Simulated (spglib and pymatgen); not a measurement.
Space group P4/mbm (No. 127); a = b = 8.1644 Å, c = 4.8290 Å, α = β = γ = 90.00°

```csv
atom,site,symmetry,x,y,z
Gd,2a,4/m..,0.0000,0.0000,0.0000
In,4g,m.2m,0.1244,0.3756,0.0000
Ni,2c,m.mm,0.0000,0.5000,0.5000
Ni,8j,m..,0.0647,0.2071,0.5000
Ni,8k,..m,0.3235,0.1765,0.2526
```

Compute the powder pattern for Cu Kα1 radiation (λ = 1.54056 Å).

Simulated powder pattern, Cu Kα1, λ = 1.54056 Å (kinematic, ideal powder, no thermal factors, no anomalous dispersion; the 30 strongest lines at most, above 1 %, up to 2θ = 90°):

| 2θ (°) | d (Å) | I/Imax (%) | hkl |
|---|---|---|---|
| 28.61 | 3.118 | 9.5 | (201) |
| 30.67 | 2.912 | 13 | (211) |
| 30.95 | 2.887 | 7.5 | (220) |
| 34.72 | 2.582 | 26 | (310) |
| 36.23 | 2.478 | 22 | (221) |
| 37.21 | 2.415 | 18 | (002) |
| 39.55 | 2.277 | 100 | (311) |
| 43.51 | 2.078 | 29 | (202) |
| 44.14 | 2.050 | 37 | (321) |
| 44.97 | 2.014 | 70 | (212) |
| 45.78 | 1.980 | 30 | (410) |
| 47.19 | 1.924 | 10 | (330) |
| 48.37 | 1.880 | 6.2 | (401) |
| 49.72 | 1.832 | 8.8 | (411) |
| 49.91 | 1.826 | 14 | (420) |
| 51.05 | 1.788 | 4.3 | (331) |
| 57.51 | 1.601 | 5.0 | (510) |
| 60.91 | 1.520 | 9.6 | (511) |
| 63.87 | 1.456 | 7.1 | (422) |
| 64.51 | 1.443 | 7.4 | (440) |
| 67.70 | 1.383 | 6.5 | (441) |
| 68.65 | 1.366 | 19 | (313) |
| 70.51 | 1.334 | 16 | (512) |
| 71.91 | 1.312 | 8.2 | (323) |
| 73.73 | 1.284 | 10 | (522) |
| 76.89 | 1.239 | 7.4 | (442) |
| 79.29 | 1.207 | 8.3 | (004) |
| 85.16 | 1.138 | 12 | (622) |
| 86.18 | 1.128 | 4.7 | (542) |
| 86.62 | 1.123 | 4.9 | (711)+(551) |

Coordinates from mp-1191355 of the Materials Project (computed, not measured). Worked out with spglib and pymatgen to 0.01 Å.
